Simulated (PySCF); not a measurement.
Gas-phase reaction: 2 SiCl + O₂ → SiOCl₂ + SiO

Method: PySCF energies (xtb for GFN2) plus ideal-gas RRHO corrections (1 bar). † marks an energy on the PBE0/def2-TZVP geometry and frequencies; other levels use their own. CCSD(T) freezes the core. Open shells (unrestricted): SiCl (multiplicity 2), O₂ (multiplicity 3); the rest are closed-shell singlets. GFN2 has no spin-polarisation term. Spin-orbit splitting is ignored; it lowers the true energy and changes the entropy of SiCl. SiOCl₂: computed as isolated molecules; such fragments, hydroxides, amides, oligomers or adducts are transient or little studied in the gas. CCSD(T) isn't extrapolated to the basis-set limit. Warning, large T1 diagnostic: SiO (CCSD(T)/def2-TZVPP†).

```
level                ΔH°(298 K), kJ
-------------------  --------------
BLYP/def2-TZVP†          (withheld)
CCSD(T)/def2-TZVPP†            -826
GFN2-xTB                      -1235
HF/def2-TZVP†                  -631
PBE0/def2-SVP†           (withheld)
PBE0/def2-TZVP                 -764
r2SCAN/def2-TZVP†        (withheld)
ωB97M-V/def2-TZVP†       (withheld)
ωB97X-V/def2-TZVP†             -800
```

Task: Fill in the missing entries.

Result: 
- BLYP/def2-TZVP†, ΔH°(298 K), kJ: -776
- PBE0/def2-SVP†, ΔH°(298 K), kJ: -700
- r2SCAN/def2-TZVP†, ΔH°(298 K), kJ: -796
- ωB97M-V/def2-TZVP†, ΔH°(298 K), kJ: -828
